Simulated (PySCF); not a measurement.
Gas-phase reaction: 2 CClF3 ⇌ 2 CF + 2 F2 + Cl2

Energies from PySCF (xtb for GFN2), thermal terms from the rigid-rotor harmonic-oscillator model, ideal gas at 1 bar. 'Table' is the NASA 1993 thermochemical table (part measured, part estimated). After a fit of one offset per element over all species, the range-separated, M06-2X, PBE0/def2-QZVP and CCSD(T)/def2-TZVPP enthalpies, where run, lie to one side of the table for CF (-15 kJ/mol): a fault of the table's entry, another state or a shared error of the levels is possible; this was not checked at source. † marks an energy on the PBE0/def2-TZVP geometry and frequencies; other levels use their own. CCSD(T) freezes the core. 6-31G* has spherical d functions here. Open shells (unrestricted): CF (multiplicity 2, electronic degeneracy 4); the rest are closed-shell singlets. GFN2 has no spin-polarisation term. Spin-orbit splitting is ignored; it lowers the true energy and changes the entropy of CF. B3LYP is the form with VWN-RPA correlation. CCSD(T) isn't extrapolated to the basis-set limit; its ΔH°(298 K) is 1938.0 kJ in def2-SVP and 1897.2 kJ in def2-TZVPP. The harmonic model lacks anharmonicity and excited electronic states, which grow with temperature; levels with a mode under 35 cm⁻¹ are left out. The table's entry may be an old estimate for CClF3, CF (not checked at source).

ΔH° and ΔS° at 298 K: table 1926 kJ, 484 J/K; B3LYP/6-31G* 1905 kJ, 482 J/K; BLYP/def2-TZVP† 1772 kJ, 482 J/K; CCSD(T)/def2-SVP† 1938 kJ, 482 J/K; GFN2-xTB 1913 kJ, 475 J/K; HF/6-31G* 1858 kJ, 487 J/K.

### Question
With the heat capacities included, give log10 K at 500, 600, 1000, 1400, 2000 K for each.

### Answer
| T (K) | table | B3LYP/6-31G* | BLYP/def2-TZVP† | CCSD(T)/def2-SVP† | GFN2-xTB | HF/6-31G* |
|---|---|---|---|---|---|---|
| 500 | -175.9 | -173.7 | -159.9 | -177.2 | -174.9 | -168.5 |
| 600 | -142.3 | -140.5 | -129.0 | -143.4 | -141.6 | -136.1 |
| 1000 | -75.2 | -74.3 | -67.3 | -76.0 | -75.2 | -71.4 |
| 1400 | -46.6 | -46.0 | -41.1 | -47.3 | -46.8 | -43.8 |
| 2000 | -25.2 | -24.9 | -21.5 | -25.8 | -25.7 | -23.2 |
Ten kJ in ΔG° is worth 1.04 decades in K at 500 K and 0.26 at 2000 K. Holding ΔH° and ΔS° at their 298 K values would give -25.0 (table), -24.5 (B3LYP/6-31G*), -21.1 (BLYP/def2-TZVP†) at 2000 K.
